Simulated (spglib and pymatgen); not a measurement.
Ba(InTe2)2 in Cccm

Space group Cccm (No. 66); a = 7.2348 Å, b = 12.2774 Å, c = 12.3757 Å, α = β = γ = 90.00°

```json
[
 {"atom": "Ba", "site": "4b", "symmetry": "222", "x": "0.0000", "y": "0.5000", "z": "0.2500"},
 {"atom": "In", "site": "8l", "symmetry": "..m", "x": "0.0016", "y": "0.2383", "z": "0.5000"},
 {"atom": "Te", "site": "8k", "symmetry": "..2", "x": "0.2500", "y": "0.2500", "z": "0.3244"},
 {"atom": "Te", "site": "8l", "symmetry": "..m", "x": "0.2675", "y": "0.0745", "z": "0.0000"}
]
```

In the conventional cell, repeated periodically, the Ba atom at (0.0000, 0.5000, 0.2500) of the first cell is removed; no atom relaxes.

Give the symmetry of the changed crystal and its independent sites.

Orthorhombic, point group 222 (order 4, from 8), Pearson symbol oP27. Geometry alone; nothing is said of energy. Sites in one of the equivalent settings:

Space group P222 (No. 16); a = 7.2348 Å, b = 12.2774 Å, c = 12.3757 Å, α = β = γ = 90.00°

| atom | site | symmetry | x | y | z |
|---|---|---|---|---|---|
| Ba | 1f | 222 | 0.5000 | 0.0000 | 0.5000 |
| Ba | 1b | 222 | 0.5000 | 0.0000 | 0.0000 |
| In | 4u | 1 | 0.4984 | 0.2617 | 0.2500 |
| Te | 4u | 1 | 0.2500 | 0.2500 | 0.4256 |
| Te | 4u | 1 | 0.2500 | 0.2500 | 0.0744 |
| Te | 4u | 1 | 0.7325 | 0.0745 | 0.2500 |
| Ba | 1g | 222 | 0.0000 | 0.5000 | 0.5000 |
| In | 4u | 1 | 0.0016 | 0.2383 | 0.2500 |
| Te | 4u | 1 | 0.2325 | 0.5745 | 0.2500 |

The structure is the DFT-relaxed one (GGA, GGA+U or r2SCAN) of Materials Project entry mp-21183. Worked out with spglib and pymatgen to 0.01 Å.
